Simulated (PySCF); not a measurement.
Gas-phase reaction: i-Si4H10 + Si → 5 SiH2

Computed with PySCF and rigid-rotor harmonic-oscillator thermochemistry at 1 bar. † marks an energy on the PBE0/def2-TZVP geometry and frequencies; other levels use their own. CCSD(T) freezes the core. 6-31G* has spherical d functions here. Open shells (unrestricted): Si (multiplicity 3, electronic degeneracy 9); the rest are closed-shell singlets. Spin-orbit splitting is ignored; it lowers the true energy and changes the entropy of Si. B3LYP is the form with VWN-RPA correlation. CCSD(T) isn't extrapolated to the basis-set limit. The harmonic model lacks anharmonicity and excited electronic states, which grow with temperature; levels with a mode under 35 cm⁻¹ are left out. Internal rotation in i-Si4H10 is treated as a harmonic vibration of one conformer, which makes the entropy rough.

ΔH° and ΔS° at 298 K: B3LYP/6-31G* 709 kJ, 459 J/K; CCSD(T)/def2-SVP† 719 kJ, 460 J/K; HF/6-31G* 735 kJ, 464 J/K; HF/def2-TZVP† 744 kJ, 460 J/K; PBE/def2-TZVP† 774 kJ, 460 J/K; PBE0/def2-SVP† 812 kJ, 460 J/K.

Q: With the heat capacities included, give log10 K (1 bar) at 500, 600, 800, 1200, 2500 K from B3LYP/6-31G*, CCSD(T)/def2-SVP†, HF/6-31G*, HF/def2-TZVP†, PBE/def2-TZVP†, PBE0/def2-SVP†.

A: 
| T (K) | B3LYP/6-31G* | CCSD(T)/def2-SVP† | HF/6-31G* | HF/def2-TZVP† | PBE/def2-TZVP† | PBE0/def2-SVP† |
|---|---|---|---|---|---|---|
| 500 | -50.2 | -51.2 | -52.6 | -53.8 | -56.9 | -60.9 |
| 600 | -37.9 | -38.7 | -39.9 | -40.9 | -43.5 | -46.9 |
| 800 | -22.7 | -23.4 | -24.1 | -25.0 | -27.0 | -29.5 |
| 1200 | -7.8 | -8.3 | -8.6 | -9.4 | -10.7 | -12.3 |
| 2500 | 6.8 | 6.6 | 6.6 | 6.0 | 5.4 | 4.6 |
